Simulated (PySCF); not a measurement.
Gas-phase reaction: 6 HCl + C4H6 (butadiene) + C2H6 ⇌ 6 CH3Cl

Energies from PySCF, thermal terms from the rigid-rotor harmonic-oscillator model, ideal gas at 1 bar. Table values come from the NASA 1993 polynomials. † marks an energy on the PBE0/def2-TZVP geometry and frequencies; other levels use their own. MP2 and CCSD(T) freeze the core. 6-31G* has spherical d functions here. All species are closed-shell singlets. B3LYP is the form with VWN-RPA correlation. MP2 isn't extrapolated to the basis-set limit; its ΔH°(298 K) is 82.8 kJ in def2-SVP and 33.8 kJ in def2-TZVPP. CCSD(T) isn't extrapolated to the basis-set limit; its ΔH°(298 K) is 94.2 kJ in def2-SVP and 46.9 kJ in def2-TZVPP. The harmonic model lacks anharmonicity and excited electronic states, which grow with temperature; levels with a mode under 35 cm⁻¹ are left out. Internal rotation in C4H6 (butadiene), C2H6 is treated as a harmonic vibration of one conformer, which makes the entropy rough.

| level | ΔH°(298 K), kJ | minus table | ΔG°(1400 K), kJ |
|---|---|---|---|
| table | 35.9 | - | 392.0 |
| B3LYP/6-31G* | -87.8 | -123.7 | 256.2 |
| B3LYP/def2-TZVP† | 21.7 | -14.2 | 367.3 |
| CCSD(T)/def2-SVP† | 94.2 | 58.3 | 439.8 |
| M06-2X/def2-TZVP† | -16.7 | -52.6 | 328.9 |
| MP2/def2-TZVPP† | 33.8 | -2.1 | 379.4 |
| PBE0/def2-QZVP† | -1.0 | -36.9 | 344.6 |
| PBE0/def2-SVP† | 15.1 | -20.8 | 360.7 |
| PBE0/def2-TZVP | -13.7 | -49.6 | 331.9 |
| r2SCAN/def2-TZVP† | 2.6 | -33.3 | 348.2 |
| ωB97X-V/def2-TZVP† | -20.4 | -56.3 | 325.3 |
